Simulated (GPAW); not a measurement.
**Work function of 1T-MgBrI monolayer at several levels**

Wanted: work functions and dipole of 1T-MgBrI monolayer, with the cost of each level. Where a layer proves gapped, the work function hangs on where the smearing puts the Fermi level, and the band edges take its place.

Method: GPAW, PAW setups; layer in a repeated cell with vacuum, relaxation of atoms and in-plane cell, in the first sound run; inputs show where later runs differ, in GPAW 26.7.0.

## (1) The structure

The cell holds 3 atoms: 1 I, 1 Mg and 1 Br. Its edges and angles: a = 4.040 Å, b = 4.040 Å, c = 18.510 Å, α = 90.0°, β = 90.0°, γ = 120.0°. Vacuum lies along c.

Structure file:

```cif
data_structure
_symmetry_space_group_name_H-M 'P 1'
_symmetry_Int_Tables_number 1
_cell_length_a 4.0400
_cell_length_b 4.0400
_cell_length_c 18.5096
_cell_angle_alpha 90.000
_cell_angle_beta 90.000
_cell_angle_gamma 120.000
_cell_volume 261.63
loop_
_atom_site_label
_atom_site_type_symbol
_atom_site_fract_x
_atom_site_fract_y
_atom_site_fract_z
_atom_site_occupancy
I1 I 0.66667 0.33333 0.43221 1
Mg2 Mg 0.00000 0.00000 0.51086 1
Br3 Br 0.33333 0.66667 0.56779 1
```

## (2) Relaxation

Forces are removed first; all later runs use this geometry.

run.py

```python
import json
import numpy as np
from ase import Atoms
from ase.filters import FrechetCellFilter
from ase.optimize import BFGS
from gpaw import GPAW, PW

slab = Atoms(
    ['I', 'Mg', 'Br'],
    positions=[
        [2.02000, 1.16625, 8.00000],
        [0.00000, 0.00000, 9.45575],
        [-0.00000, 2.33250, 10.50956]],
    cell=[[4.04, 0.0, 0.0], [-2.02, 3.49874, 0.0], [0.0, 0.0, 18.5096]],
    pbc=[True, True, True])

slab.calc = GPAW(mode=PW(600), xc='PBE', kpts={'size': (9, 9, 1), 'gamma': True},
                 occupations={'name': 'fermi-dirac', 'width': 0.05}, nbands='200%',
                 convergence={'density': 1e-05}, maxiter=200,
                 symmetry={'tolerance': 1e-3}, txt='slab.txt')
result = {}
# The in-plane cell is free; stress needs a cell that repeats along all three vectors
path = []
opt = BFGS(FrechetCellFilter(slab, mask=[1, 1, 0, 0, 0, 1]), maxstep=0.2)
opt.attach(lambda: path.append((slab.get_potential_energy(), slab.positions.tolist(), slab.get_forces().tolist())))
result['relaxed'] = bool(opt.run(fmax=0.02, steps=45))
result['path'] = path
result['cell'] = slab.cell.tolist()
print('in-plane lattice', slab.cell.cellpar().round(4)[[0, 1, 5]])
energy = slab.get_potential_energy()
fermi = slab.calc.get_fermi_level()
v = slab.calc.get_electrostatic_potential().mean((0, 1)) - fermi
n = slab.calc.get_pseudo_density().mean((0, 1))
L = slab.cell[2, 2]
z = np.arange(len(v)) * L / len(v)
low, high = slab.positions[:, 2].min(), slab.positions[:, 2].max()
below, above = np.interp([low - 5.8, high + 5.8], z, v)
slopes = [np.interp(x, z, np.gradient(v, z)) for x in (low - 5.8, high + 5.8)]
eps = np.array([[slab.calc.get_eigenvalues(k, s) for k in range(len(slab.calc.get_ibz_k_points()))]
                for s in range(slab.calc.get_number_of_spins())]) - fermi
top, bottom = eps[eps < 0].max(), eps[eps > 0].min()
dipole = slab.get_dipole_moment()[2]
print(f'energy {energy:.4f} eV, Fermi level {fermi:.4f} eV, dipole {dipole:.5f} e A')
print(f'potential 5.8 A off the faces, from the Fermi level: lower {below:.4f} eV, upper {above:.4f} eV')
print(f'slope of the potential there: lower {slopes[0]:.5f}, upper {slopes[1]:.5f} eV/A')
print(f'nearest levels on the mesh: {top:.4f} and {bottom:.4f} eV')
print('magnetic moment', round(slab.get_magnetic_moment(), 3))
result.update(energy=energy, fermi=fermi, dipole=dipole, below=below, above=above, slopes=slopes, edges=[top, bottom],
              z=z.tolist(), v=v.tolist(), n=n.tolist(), positions=slab.positions.tolist(),
              forces=slab.get_forces(apply_constraint=False).tolist(), moments=slab.get_magnetic_moments().tolist())
json.dump(result, open('result.json', 'w'))
```

Command:

```bash
$ OMP_NUM_THREADS=1 OPENBLAS_NUM_THREADS=1 python run.py
```

Output:

```text
Step          Energy          fmax
BFGS:    0       -7.845586        2.303721
BFGS:    1       -8.027816        1.941208
BFGS:    2       -8.448532        0.637531
BFGS:    3       -8.479833        0.337039
BFGS:    4       -8.488042        0.341278
BFGS:    5       -8.497041        0.376326
BFGS:    6       -8.513786        0.357893
BFGS:    7       -8.529694        0.240139
BFGS:    8       -8.539191        0.210746
BFGS:    9       -8.541966        0.169258
BFGS:   10       -8.542755        0.123730
BFGS:   11       -8.543652        0.065195
BFGS:   12       -8.544060        0.021230
BFGS:   13       -8.544130        0.005592
in-plane lattice [  4.0561   4.0561 120.    ]
energy -8.5441 eV, Fermi level -1.4158 eV, dipole -0.00633 e A
potential 5.8 A off the faces, from the Fermi level: lower 4.3845 eV, upper 4.4010 eV
slope of the potential there: lower -0.00441, upper -0.00439 eV/A
nearest levels on the mesh: -1.9041 and 1.6566 eV
magnetic moment 0.0
```

The job ended after 5.8 min (1 thread of Intel Xeon 6975P-C (Granite Rapids), shared host; peak memory 0.41 GiB).

This step gave:

* dipole along the normal: -0.006332 e·Å
* levels nearest the Fermi level on the mesh: -1.904, 1.657 eV from the Fermi level

Electrostatic potential energy of an electron (without an applied field's), less the Fermi level, planar mean against z:

z (Å), electrostatic potential energy of an electron (without an applied field's), less the Fermi level, planar mean (eV) and a bar from the least value:
```
        0        4.4 ##############################
        1        4.4 ##############################
        2        4.4 ##############################
        3        4.4 ##############################
        4        4.4 ##############################
        5        4.4 ##############################
        6        4.0 #############################
        7       -2.4 #################
        8      -11.9 
        9       -3.5 ###############
       10       -3.4 ################
       11      -10.2 ###
       12        3.3 ############################
       13        4.4 ##############################
       14        4.4 ##############################
       15        4.4 ##############################
       16        4.4 ##############################
       17        4.4 ##############################
       18        4.4 ##############################
```

The pseudo valence density, planar mean by z:

z (Å), pseudo valence density, planar mean (e/Å³) and a bar from the least value:
```
     0.00      0.000 
     0.53      0.000 
     1.06      0.000 
     1.41      0.000 
     1.94      0.000 
     2.47      0.000 
     3.00      0.000 
     3.53      0.000 
     3.88      0.000 
     4.41      0.000 
     4.94      0.001 
     5.46      0.004 
     5.99      0.018 #
     6.52      0.081 ###
     6.87      0.187 ######
     7.40      0.225 #######
     7.93      0.223 #######
     8.46      0.248 ########
     8.99      0.299 #########
     9.34      0.953 ##############################
     9.87      0.302 ##########
    10.40      0.306 ##########
    10.93      0.274 #########
    11.46      0.232 #######
    11.81      0.105 ###
    12.34      0.021 #
    12.87      0.004 
    13.40      0.001 
    13.93      0.000 
    14.46      0.000 
    14.81      0.000 
    15.34      0.000 
    15.87      0.000 
    16.39      0.000 
    16.92      0.000 
    17.28      0.000 
    17.80      0.000 
    18.33      0.000
```

The relaxation lowered the energy of the cell by 0.699 eV (energies extrapolated to zero smearing; the optimiser's log prints free energies). The largest force left on a free atom is 0.0056 eV/Å.

## (3) The slab's potential

With the geometry fixed, the planar mean of the potential gives the vacuum level on each side.

This step: GPAW, PAW setups; slab in vacuum (GPAW 26.7.0).

The cell differs from the one that the last finished run ended in (c 18.510 → 19.170 Å).

run.py, as its differences from that of step 2:

```diff
@@ -3,4 +3,2 @@
 from ase import Atoms
-from ase.filters import FrechetCellFilter
-from ase.optimize import BFGS
 from gpaw import GPAW, PW
@@ -10,21 +8,14 @@
     positions=[
-        [2.02000, 1.16625, 8.00000],
-        [0.00000, 0.00000, 9.45575],
-        [-0.00000, 2.33250, 10.50956]],
-    cell=[[4.04, 0.0, 0.0], [-2.02, 3.49874, 0.0], [0.0, 0.0, 18.5096]],
-    pbc=[True, True, True])
+        [2.02805, 1.17090, 8.00000],
+        [-0.00000, -0.00000, 9.72909],
+        [0.00000, 2.34180, 11.17007]],
+    cell=[[4.05611, -0.0, 0.0], [-2.02805, 3.51269, 0.0], [0.0, 0.0, 19.1701]],
+    pbc=[True, True, False])
 
-slab.calc = GPAW(mode=PW(600), xc='PBE', kpts={'size': (9, 9, 1), 'gamma': True},
+slab.calc = GPAW(mode=PW(400), xc='PBE', kpts={'size': (9, 9, 1), 'gamma': True},
                  occupations={'name': 'fermi-dirac', 'width': 0.05}, nbands='200%',
                  convergence={'density': 1e-05}, maxiter=200,
+                 poissonsolver={'dipolelayer': 'xy'},
                  symmetry={'tolerance': 1e-3}, txt='slab.txt')
 result = {}
-# The in-plane cell is free; stress needs a cell that repeats along all three vectors
-path = []
-opt = BFGS(FrechetCellFilter(slab, mask=[1, 1, 0, 0, 0, 1]), maxstep=0.2)
-opt.attach(lambda: path.append((slab.get_potential_energy(), slab.positions.tolist(), slab.get_forces().tolist())))
-result['relaxed'] = bool(opt.run(fmax=0.02, steps=45))
-result['path'] = path
-result['cell'] = slab.cell.tolist()
-print('in-plane lattice', slab.cell.cellpar().round(4)[[0, 1, 5]])
 energy = slab.get_potential_energy()
```

Output:

```text
energy -8.4874 eV, Fermi level -1.4449 eV, dipole -0.00469 e A
potential 5.8 A off the faces, from the Fermi level: lower 4.2893 eV, upper 4.3499 eV
slope of the potential there: lower -0.00002, upper 0.00002 eV/A
nearest levels on the mesh: -1.9791 and 1.5831 eV
magnetic moment 0.0
```

Run time: 16 s. Hardware: 1 thread; peak memory 0.22 GiB.

Numbers from this step:

* dipole along the normal: -0.004695 e·Å
* levels nearest the Fermi level on the mesh: -1.979, 1.583 eV from the Fermi level
* upper work function: 4.350 eV
* lower work function: 4.289 eV
* upper ionisation energy: 6.329 eV

Electrostatic potential energy of an electron (without an applied field's), less the Fermi level, planar mean against z:

```
z (Å)  electrostatic potential energy of an electron (without an applied field's), less the Fermi level, planar mean (eV)
  0.0                                                                                                                4.32
  0.5                                                                                                                4.29
  1.0                                                                                                                4.29
  1.5                                                                                                                4.29
  2.0                                                                                                                4.29
  2.5                                                                                                                4.29
  3.0                                                                                                                4.29
  3.5                                                                                                                4.29
  4.0                                                                                                                4.29
  4.5                                                                                                                4.29
  5.0                                                                                                                4.28
  5.5                                                                                                                4.26
  6.0                                                                                                                4.15
  6.5                                                                                                                3.65
  7.0                                                                                                                1.45
  7.5                                                                                                               -6.45
  8.0                                                                                                               -16.1
  8.5                                                                                                               -7.71
  9.0                                                                                                               -2.49
  9.5                                                                                                               -5.03
 10.0                                                                                                               -4.96
 10.5                                                                                                               -4.01
 11.0                                                                                                               -10.6
 11.5                                                                                                               -6.74
 12.0                                                                                                                1.41
 12.5                                                                                                                3.74
 13.0                                                                                                                4.23
 13.5                                                                                                                4.32
 14.0                                                                                                                4.34
 14.5                                                                                                                4.35
 15.0                                                                                                                4.35
 15.5                                                                                                                4.35
 16.0                                                                                                                4.35
 16.5                                                                                                                4.35
 17.0                                                                                                                4.35
 17.5                                                                                                                4.35
 18.0                                                                                                                4.35
 18.5                                                                                                                4.35
 19.0                                                                                                                4.33
```

Table of pseudo valence density, planar mean by z:

```
z (Å)  pseudo valence density, planar mean (e/Å³)
 0.00                                           0
 0.64                                           0
 1.28                                           0
 1.92                                           0
 2.56                                           0
 3.20                                      1.4e-6
 3.83                                      1.1e-5
 4.47                                      7.1e-5
 5.33                                      9.3e-4
 5.96                                     0.00640
 6.60                                      0.0426
 7.24                                       0.207
 7.88                                       0.153
 8.52                                       0.301
 9.16                                       0.198
 9.80                                       0.963
10.44                                       0.245
11.08                                       0.283
11.72                                       0.250
12.35                                      0.0528
12.99                                     0.00695
13.63                                      9.2e-4
14.48                                      6.4e-5
15.12                                      8.1e-6
15.76                                      1.6e-6
16.40                                           0
17.04                                           0
17.68                                           0
18.32                                           0
18.96                                           0
```

The layer is gapped, so the Fermi level lies somewhere inside the gap, set by smearing and numerics, and these work functions are no property of the material; the band edges below the vacuum level are. The potential is flat to 2.2e-5 eV/Å where it is read, so the vacuum is wide enough.

## (4) OptPBE vdW: xc = "optPBE-vdW"

The same geometry under optPBE-vdW, to see how far the functional moves the levels against the vacuum (the van der Waals functionals take revPBE setups).

run.py, as its differences from that of step 3:

```diff
@@ -14,3 +14,3 @@
 
-slab.calc = GPAW(mode=PW(400), xc='PBE', kpts={'size': (9, 9, 1), 'gamma': True},
+slab.calc = GPAW(mode=PW(400), xc='optPBE-vdW', kpts={'size': (9, 9, 1), 'gamma': True},
                  occupations={'name': 'fermi-dirac', 'width': 0.05}, nbands='200%',
```

Output:

```text
energy -40.5479 eV, Fermi level -1.4637 eV, dipole -0.00337 e A
potential 5.8 A off the faces, from the Fermi level: lower 4.3690 eV, upper 4.4129 eV
slope of the potential there: lower -0.00002, upper 0.00002 eV/A
nearest levels on the mesh: -2.1085 and 1.4674 eV
magnetic moment 0.0
```

It took 26 s on 1 thread; peak memory 0.4 GiB.

This step gave:

```yaml
dipole_along_the_normal: -0.003375 e·Å
levels_nearest_the_fermi_level_on_the_mesh: -2.108, 1.467 eV from the Fermi level
upper_work_function: 4.413 eV
lower_work_function: 4.369 eV
upper_ionisation_energy: 6.521 eV
```

Table of electrostatic potential energy of an electron (without an applied field's), less the Fermi level, planar mean by z:

z (Å), electrostatic potential energy of an electron (without an applied field's), less the Fermi level, planar mean (eV) and a bar from the least value:
```
      0.0        4.4 ##############################
      0.5        4.4 ##############################
      1.0        4.4 ##############################
      1.5        4.4 ##############################
      2.0        4.4 ##############################
      2.5        4.4 ##############################
      3.0        4.4 ##############################
      3.5        4.4 ##############################
      4.0        4.4 ##############################
      4.5        4.4 ##############################
      5.0        4.4 ##############################
      5.5        4.3 ##############################
      6.0        4.2 ##############################
      6.5        3.7 #############################
      7.0        1.4 ##########################
      7.5       -6.5 ##############
      8.0      -16.1 
      8.5       -7.8 ############
      9.0       -2.6 ####################
      9.5       -5.2 ################
     10.0       -5.1 ################
     10.5       -4.2 ##################
     11.0      -10.7 ########
     11.5       -6.8 ##############
     12.0        1.4 ##########################
     12.5        3.8 #############################
     13.0        4.3 ##############################
     13.5        4.4 ##############################
     14.0        4.4 ##############################
     14.5        4.4 ##############################
     15.0        4.4 ##############################
     15.5        4.4 ##############################
     16.0        4.4 ##############################
     16.5        4.4 ##############################
     17.0        4.4 ##############################
     17.5        4.4 ##############################
     18.0        4.4 ##############################
     18.5        4.4 ##############################
     19.0        4.4 ##############################
```

The pseudo valence density, planar mean oscillates, so the rows of the table below give means over windows of 1.07 Å about each position, cut where the curve ends. Its maxima inside the range that stand out by 2 % of the span (Å: e/Å³): 7.5: 0.267, 8.5: 0.302, 9.8: 0.963, 10.9: 0.312. Its minima: 8.1: 0.153, 9.2: 0.197, 10.4: 0.245.

Pseudo valence density, planar mean against z; means over each step:

```
z (Å)  pseudo valence density, planar mean (e/Å³)
 3.74                                      1.7e-5
 4.81                                      3.8e-4
 5.88                                     0.00827
 6.95                                       0.128
 8.02                                       0.219
 9.09                                       0.352
10.16                                       0.496
11.23                                       0.282
12.30                                      0.0861
13.37                                     0.00370
14.44                                      1.5e-4
15.51                                      5.7e-6
```

Force by atom:

```
atom  x (eV/Å)  y (eV/Å)  z (eV/Å)    size
  I1    0.0000    0.0000   -0.0884  0.0884
 Mg2    0.0000    0.0000    0.0096  0.0096
 Br3    0.0000    0.0000    0.0787  0.0787
```

The highest filled level lies 2.11 eV under the Fermi level, so the ionisation energy from the upper face is 4.413 + 2.11 = 6.521 eV, against 6.329 eV in the base run.

[end of part 1 of 2]

[Logs are printed without paths, hosts, clocks, repeated set-up lines and the standing remarks that a program may print on its own settings, such as how far it seeks lower states.]

[Hosts, paths, dates, database ids (printed as entryN), source tags and the programs' standing remarks are cut or masked in the printed files.]
